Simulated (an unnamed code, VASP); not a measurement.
# Al8Ga4P12O47 (V_O1): VASP beside the unnamed code

Aim: how closely do two programs agree when they are given the same cell, functional and k mesh? Of the first pair: The structure shown is the start of the unnamed-code relaxation below; VASP solves that cell, so the two are compared at the walk's first step.

Calculated with the unnamed code; plane waves, with VASP 6.6.1 beside it; PBEsol.

**1. Set-up**

The cell holds 71 atoms: 8 Al, 4 Ga, 12 P and 47 O. Its edges and angles: a = 9.916 Å, b = 9.916 Å, c = 11.035 Å, α = 90.6°, β = 90.6°, γ = 60.3°. It derives from Al2GaP3O12 (Al2GaP3O12 (C2)). Nearest the centre at fractional (0.707, 0.451, 0.557): P23 at 1.55 Å, Ga11 at 1.80 Å, O55 at 2.50 Å, O64 at 2.51 Å, O71 at 2.52 Å, O59 at 2.90 Å, O56 at 3.00 Å, O51 at 3.03 Å.

**2. The unnamed code: relaxation, PBEsol**

The unnamed code runs on its default PAW (the set named soft_2) files.

The two programs are compared at the cell with which this relaxation starts, whose forces are those of its first step.

The input, input.yaml:

```yaml
crystal:
  lattice:
    - [8.57541281, -4.97794799, -0.04271801]
    - [8.57541281, 4.97794799, -0.04271801]
    - [-0.08386766, 0.0, 11.03430385]
  atoms:
    - { symbol: Al, position: [0.26871419, 0.50057955, 0.16742231] }
    - { symbol: Al, position: [-0.00057955, 0.23128581, 0.83257769] }
    - { symbol: Ga, position: [0.23343575, 0.26656425, 0.5] }
    - { symbol: P, position: [0.23433128, 0.26566872, 0.0] }
    - { symbol: P, position: [0.26811048, 0.00218213, 0.66739529] }
    - { symbol: P, position: [0.49781787, 0.23188952, 0.33260471] }
    - { symbol: O, position: [0.20745554, 0.45134764, 0.55667821] }
    - { symbol: O, position: [0.44011915, 0.35410255, 0.2316637] }
    - { symbol: O, position: [0.35430687, 0.20588911, 0.89753616] }
    - { symbol: O, position: [0.04865236, 0.29254446, 0.44332179] }
    - { symbol: O, position: [0.14589745, 0.05988085, 0.7683363] }
    - { symbol: O, position: [0.29411089, 0.14569313, 0.10246384] }
    - { symbol: O, position: [0.20848048, 0.4215806, 0.05038338] }
    - { symbol: O, position: [0.42096151, 0.36823072, 0.71622935] }
    - { symbol: O, position: [0.3676206, 0.19960703, 0.37217115] }
    - { symbol: O, position: [0.0784194, 0.29151952, 0.94961662] }
    - { symbol: O, position: [0.13176928, 0.07903849, 0.28377065] }
    - { symbol: O, position: [0.30039297, 0.1323794, 0.62782885] }
    - { symbol: Al, position: [0.26871419, 1.00057955, 0.16742231] }
    - { symbol: Al, position: [-0.00057955, 0.73128581, 0.83257769] }
    - { symbol: Ga, position: [0.23343575, 0.76656425, 0.5] }
    - { symbol: P, position: [0.23433128, 0.76566872, 0.0] }
    - { symbol: P, position: [0.26811048, 0.50218213, 0.66739529] }
    - { symbol: P, position: [0.49781787, 0.73188952, 0.33260471] }
    - { symbol: O, position: [0.20745554, 0.95134764, 0.55667821] }
    - { symbol: O, position: [0.44011915, 0.85410255, 0.2316637] }
    - { symbol: O, position: [0.35430687, 0.70588911, 0.89753616] }
    - { symbol: O, position: [0.04865236, 0.79254446, 0.44332179] }
    - { symbol: O, position: [0.14589745, 0.55988085, 0.7683363] }
    - { symbol: O, position: [0.29411089, 0.64569313, 0.10246384] }
    - { symbol: O, position: [0.20848048, 0.9215806, 0.05038338] }
    - { symbol: O, position: [0.42096151, 0.86823072, 0.71622935] }
    - { symbol: O, position: [0.3676206, 0.69960703, 0.37217115] }
    - { symbol: O, position: [0.0784194, 0.79151952, 0.94961662] }
    - { symbol: O, position: [0.13176928, 0.57903849, 0.28377065] }
    - { symbol: O, position: [0.30039297, 0.6323794, 0.62782885] }
    - { symbol: Al, position: [0.76871419, 0.50057955, 0.16742231] }
    - { symbol: Al, position: [0.49942045, 0.23128581, 0.83257769] }
    - { symbol: Ga, position: [0.73343575, 0.26656425, 0.5] }
    - { symbol: P, position: [0.73433128, 0.26566872, 0.0] }
    - { symbol: P, position: [0.76811048, 0.00218213, 0.66739529] }
    - { symbol: P, position: [0.99781787, 0.23188952, 0.33260471] }
    - { symbol: O, position: [0.94011915, 0.35410255, 0.2316637] }
    - { symbol: O, position: [0.85430687, 0.20588911, 0.89753616] }
    - { symbol: O, position: [0.54865236, 0.29254446, 0.44332179] }
    - { symbol: O, position: [0.64589745, 0.05988085, 0.7683363] }
    - { symbol: O, position: [0.79411089, 0.14569313, 0.10246384] }
    - { symbol: O, position: [0.70848048, 0.4215806, 0.05038338] }
    - { symbol: O, position: [0.92096151, 0.36823072, 0.71622935] }
    - { symbol: O, position: [0.8676206, 0.19960703, 0.37217115] }
    - { symbol: O, position: [0.5784194, 0.29151952, 0.94961662] }
    - { symbol: O, position: [0.63176928, 0.07903849, 0.28377065] }
    - { symbol: O, position: [0.80039297, 0.1323794, 0.62782885] }
    - { symbol: Al, position: [0.76871419, 1.00057955, 0.16742231] }
    - { symbol: Al, position: [0.49942045, 0.73128581, 0.83257769] }
    - { symbol: Ga, position: [0.73343575, 0.76656425, 0.5] }
    - { symbol: P, position: [0.73433128, 0.76566872, 0.0] }
    - { symbol: P, position: [0.76811048, 0.50218213, 0.66739529] }
    - { symbol: P, position: [0.99781787, 0.73188952, 0.33260471] }
    - { symbol: O, position: [0.70745554, 0.95134764, 0.55667821] }
    - { symbol: O, position: [0.94011915, 0.85410255, 0.2316637] }
    - { symbol: O, position: [0.85430687, 0.70588911, 0.89753616] }
    - { symbol: O, position: [0.54865236, 0.79254446, 0.44332179] }
    - { symbol: O, position: [0.64589745, 0.55988085, 0.7683363] }
    - { symbol: O, position: [0.79411089, 0.64569313, 0.10246384] }
    - { symbol: O, position: [0.70848048, 0.9215806, 0.05038338] }
    - { symbol: O, position: [0.92096151, 0.86823072, 0.71622935] }
    - { symbol: O, position: [0.8676206, 0.69960703, 0.37217115] }
    - { symbol: O, position: [0.5784194, 0.79151952, 0.94961662] }
    - { symbol: O, position: [0.63176928, 0.57903849, 0.28377065] }
    - { symbol: O, position: [0.80039297, 0.6323794, 0.62782885] }
  host:
    repeats: [2, 2, 1]
    atoms:
      - { symbol: Al, position: [0.53742837, 1.00115911, 0.16742231] }
      - { symbol: Al, position: [-0.00115911, 0.46257163, 0.83257769] }
      # ... 16 more atoms of the perfect host
basis:
  ecutwfc: 420
  xc_grid: 2
hamiltonian:
  xc: pbesol
kpoints:
  mp_grid: { grid: [1, 1, 1], shift: [0.25, 0.25, 0.25] }
scf:
  occupations: { method: fixed }
  max_iter: 100
output:
  forces: true
  charged_corrections:
    epsilon: [2.54, 2.5, 2.55]
    static_epsilon: [5.26, 4.93, 5.05]
    defect_position: [0.707456, 0.451348, 0.556678]
relax:
  f_tol: 0.02
  max_steps: 80
  random_displacement: { amplitude: 0.05, seed: 5038 }
checkpoint:
  write: "../q0.relax.run"
  compress: false
  write_wavefunctions: true
  write_every: 100000
```

On the command line:

```
dft run input.yaml --threads 4 --pin off --max-ram 7536MiB --backend cpu --events-out ev --progress --plain --runs-dir out
```

Numbers of over 12 decimals in the logs are rounded to 6 here.

Log:

```text
Engine: dft, aarch64-unknown-linux-gnu
Pseudopotentials: kind: paw
Pseudopotential: Al, paw, valence charge 3, recommended cutoff 420 eV (normal), Al.paw
Pseudopotential: Ga, paw, valence charge 13, recommended cutoff 420 eV (normal), Ga.paw
Pseudopotential: P, paw, valence charge 5, recommended cutoff 420 eV (normal), P.paw
Pseudopotential: O, paw, valence charge 6, recommended cutoff 420 eV (normal), O.paw
Functional definition: PBEsol
  exchange = pbesol_x
  correlation = pbesol_c
Crystal: 71 atoms, lattice volume = 942.028 Å³
Basis set: ecut = 420 eV, 18429 PW (Γ), exchange–correlation on 144×144×150 points (8 copies of the dense FFT grid, shifted against one another)
Bands: 280, of which v1, the nominal top of the filled ones, is band 209 counted from 1 (208 counted from 0)
Symmetry: 1 space group operations
k-points: 1
Non-local potential: Al, projectors of the file, l = 0: 2, l = 1: 2, l = 2: 1
Non-local potential: Ga, projectors of the file, l = 0: 2, l = 1: 2, l = 2: 3, l = 3: 1
Non-local potential: P, projectors of the file, l = 0: 2, l = 1: 2, l = 2: 2
Non-local potential: O, projectors of the file, l = 0: 2, l = 1: 2, l = 2: 1
PAW form: soft (Blöchl's): semilocal exchange-correlation on the pseudo side does not see the compensation charge
PAW frozen core: Al, regenerated for the run's functional, and the local potential with it (the file was generated under x = pbe(κ = 0.804, μ = 0.219515), c = pbe(β = 0.066725))
PAW frozen core: Ga, regenerated for the run's functional, and the local potential with it (the file was generated under x = pbe(κ = 0.804, μ = 0.219515), c = pbe(β = 0.066725))
PAW frozen core: P, regenerated for the run's functional, and the local potential with it (the file was generated under x = pbe(κ = 0.804, μ = 0.219515), c = pbe(β = 0.066725))
PAW frozen core: O, regenerated for the run's functional, and the local potential with it (the file was generated under x = pbe(κ = 0.804, μ = 0.219515), c = pbe(β = 0.066725))
PAW one-centre angular grid: Al, 110 points (default); XC on 64 Gauss nodes
PAW one-centre angular grid: Ga, 590 points (default); XC on 64 Gauss nodes
PAW one-centre angular grid: P, 110 points (default); XC on 64 Gauss nodes
PAW one-centre angular grid: O, 110 points (default); XC on 64 Gauss nodes
Initial density: superposition of atomic densities (neutral atoms: chi_scale 0, normalization atom), corrected by the library's trained network
Initial wavefunctions: pseudopotential atomic-orbital guess
Functional: x = pbesol(κ = 0.804, μ = 0.123457), c = pbesol(β = 0.046)
SCF iter   1: F=—  HF=-54462.936346 eV  |F-HF|=—  |Δ(HF+E_count)|=         —  Δρ=1.16e-2  dr2=1.03e0  ethr=1.77e-3  ⟨swp⟩=6.0  Hψ=1012  notcnv=0  defer=69
preconditioner: auto → Resta (q_TF=auto, 2.383 Å⁻¹)  ε∞=3.2  [insulator: Δε(μ)=2.721 eV  Ē_g=16.827 eV  n_scr=212 (ndim 8)  ℏωp=24.7 eV  f_vac=0.138  ε∞_Penn≈3.2]
SCF iter   2: F=—  HF=-54462.660902 eV  |F-HF|=—  |Δ(HF+E_count)|=   2.75e-1  Δρ=1.87e-3  dr2=2.49e-2  ethr=2.45e-4  ⟨swp⟩=3.0  Hψ=434  notcnv=0  defer=69
SCF iter   3: F=—  HF=-54462.661379 eV  |F-HF|=—  |Δ(HF+E_count)|=   4.77e-4  Δρ=8.26e-4  dr2=7.08e-3  ethr=5.96e-6  ⟨swp⟩=3.0  Hψ=417  notcnv=0  defer=69
SCF iter   4: F=—  HF=-54462.661920 eV  |F-HF|=—  |Δ(HF+E_count)|=   5.41e-4  Δρ=5.66e-4  dr2=2.99e-3  ethr=1.69e-6  ⟨swp⟩=3.0  Hψ=415  notcnv=0  defer=69
SCF iter   5: F=—  HF=-54462.661708 eV  |F-HF|=—  |Δ(HF+E_count)|=   2.12e-4  Δρ=1.18e-4  dr2=1.96e-4  ethr=7.16e-7  ⟨swp⟩=3.0  Hψ=415  notcnv=0  defer=69
SCF iter   6: F=—  HF=-54462.661831 eV  |F-HF|=—  |Δ(HF+E_count)|=   1.23e-4  Δρ=4.94e-5  dr2=2.76e-5  ethr=4.69e-8  ⟨swp⟩=3.0  Hψ=414  notcnv=0  defer=69
SCF iter   7: F=-54462.661850 eV  HF=-54462.661849 eV  |F-HF|=5.24e-7  |Δ(HF+E_count)|=   1.86e-5  Δρ=2.19e-5  dr2=4.26e-6  ethr=2.39e-9  ⟨swp⟩=6.0  Hψ=906  notcnv=0
SCF 1 converged in 7 iterations: F = -54462.661850 eV  dr2 = 4.26e-6
  greatest PAW one-centre occupation: 0.996 electrons in one spin orbital (limit 2), on the Ga atom at site 55 (counted from 0), in its partial waves of l = 2
relax step   1: F+E_penalty+E_count = -54462.66185001 eV  Δ(F+E_penalty+E_count) = +0.000e0 eV  max|allowed force component| = 4.338e0 eV/Å  Δτ_max = 0.0000 Å  (7 SCF iters, dr2 threshold 1.00e-5 eV, accepted)
Initial density: handed on by an earlier stage of this run
Initial wavefunctions: those handed on with the density
iter 1 solved again at ethr=2.30e-4 eV; its pass at ethr=3.10e-3 eV (dr2=9.63e-1 eV) is discarded
SCF iter   1: F=—  HF=-54464.872286 eV  |F-HF|=—  |Δ(HF+E_count)|=         —  Δρ=1.54e-2  dr2=9.62e-1  ethr=2.30e-4  ⟨swp⟩=2.0  Hψ=1152  notcnv=0  defer=69
preconditioner: auto → Resta (q_TF=auto, 2.383 Å⁻¹)  ε∞=3.2  [insulator: Δε(μ)=3.979 eV  Ē_g=16.851 eV  n_scr=212 (ndim 8)  ℏωp=24.7 eV  f_vac=0.133  ε∞_Penn≈3.2]
[...]
max |Σ_I F_I| component: 6.23e-5 eV/Å
--- Band table (eV) ---
  k-point 0: bands = [... 205 lower, 2.2604, 2.2740, 2.2990, 2.5541, 7.7000, 8.1486, 8.5654, 8.7139, ... 67 higher]
--- Relaxed structure (8 steps of the walk, 8 accepted, 0 SCFs on fresh bases) ---
  F+E_penalty+E_count = -54465.86637446 eV   max|allowed force component| = 1.311e-2 eV/Å
  atoms:
    - { symbol: Al, position: [0.272345, 0.502656, 0.169723] }
    - { symbol: Al, position: [0.00350335, 0.227783, 0.835264] }
    - { symbol: Ga, position: [0.240969, 0.266646, 0.502810] }
    - { symbol: P, position: [0.235008, 0.268728, 0.00150673] }
    - { symbol: P, position: [0.269822, 0.000734574, 0.667967] }
    - { symbol: P, position: [0.506963, 0.240483, 0.339471] }
    - { symbol: O, position: [0.207596, 0.453497, 0.560416] }
    - { symbol: O, position: [0.444598, 0.360642, 0.236413] }
    - { symbol: O, position: [0.356511, 0.205493, 0.900116] }
    - { symbol: O, position: [0.056900, 0.297257, 0.442781] }
    - { symbol: O, position: [0.151996, 0.056648, 0.772198] }
    - { symbol: O, position: [0.289573, 0.150681, 0.105295] }
    - { symbol: O, position: [0.213122, 0.423230, 0.051724] }
    - { symbol: O, position: [0.424115, 0.369150, 0.717393] }
    - { symbol: O, position: [0.380125, 0.203312, 0.379885] }
    - { symbol: O, position: [0.079007, 0.296781, 0.948916] }
    - { symbol: O, position: [0.123727, 0.083544, 0.284967] }
    - { symbol: O, position: [0.302699, 0.130819, 0.629492] }
    - { symbol: Al, position: [0.260696, 1.006595, 0.167960] }
    - { symbol: Al, position: [0.00266339, 0.731815, 0.834929] }
    - { symbol: Ga, position: [0.226975, 0.770711, 0.500817] }
    - { symbol: P, position: [0.236235, 0.767414, 5.041115066988693e-5] }
    - { symbol: P, position: [0.270561, 0.503637, 0.669643] }
    - { symbol: P, position: [0.489691, 0.736758, 0.330860] }
    - { symbol: O, position: [0.203108, 0.954576, 0.558155] }
    - { symbol: O, position: [0.432667, 0.856199, 0.228350] }
    - { symbol: O, position: [0.355846, 0.704426, 0.897237] }
    - { symbol: O, position: [0.043856, 0.793910, 0.443050] }
    - { symbol: O, position: [0.150397, 0.560472, 0.771954] }
    - { symbol: O, position: [0.295308, 0.649536, 0.104078] }
    - { symbol: O, position: [0.209144, 0.924991, 0.047499] }
    - { symbol: O, position: [0.423373, 0.863461, 0.712257] }
    - { symbol: O, position: [0.361062, 0.703143, 0.372185] }
    - { symbol: O, position: [0.079652, 0.793934, 0.951009] }
    - { symbol: O, position: [0.132139, 0.579614, 0.284114] }
    - { symbol: O, position: [0.301648, 0.634201, 0.628024] }
    - { symbol: Al, position: [0.765275, 0.501825, 0.169718] }
    - { symbol: Al, position: [0.501081, 0.229996, 0.832997] }
    - { symbol: Ga, position: [0.732663, 0.292935, 0.519371] }
    - { symbol: P, position: [0.736295, 0.263226, 0.00126301] }
    - { symbol: P, position: [0.767653, -0.00232841, 0.667474] }
    - { symbol: P, position: [0.996084, 0.239085, 0.337138] }
[...]
- { symbol: Al, position: [0.765842, 0.999763, 0.167884] }
    - { symbol: Al, position: [0.502335, 0.721073, 0.824704] }
    - { symbol: Ga, position: [0.729059, 0.761896, 0.494185] }
    - { symbol: P, position: [0.734029, 0.763286, -0.00101954] }
    - { symbol: P, position: [0.763311, 0.471268, 0.652356] }
    - { symbol: P, position: [0.996111, 0.732345, 0.330875] }
[...]
- { symbol: O, position: [0.632541, 0.548110, 0.747822] }
    - { symbol: O, position: [0.790784, 0.645237, 0.102484] }
    - { symbol: O, position: [0.700130, 0.921230, 0.052424] }
    - { symbol: O, position: [0.921457, 0.864405, 0.716567] }
    - { symbol: O, position: [0.864492, 0.700884, 0.367719] }
    - { symbol: O, position: [0.585742, 0.779700, 0.940015] }
    - { symbol: O, position: [0.626621, 0.582977, 0.285565] }
    - { symbol: O, position: [0.792909, 0.594232, 0.592909] }
```

Wall time 97 s (4 threads of Arm Neoverse V1, shared host); peak memory 1.7 GiB.

The column dr2 measures how far the density is from self-consistency, as an energy; F and HF (Harris–Foulkes) agree once it is small.

[end of part 1 of 4]

[Lines on the potential files, build, host, timing and source positions are cut from VASP's logs without a mark.]

[Logs are printed without paths, hosts, clocks, repeated set-up lines and the standing remarks that a program may print on its own settings, such as how far it seeks lower states.]

[Hosts, paths, dates, database ids (printed as entryN), source tags and the programs' standing remarks are cut or masked in the printed files.]

[VASP runs that did not converge can be left out without a line of their own.]
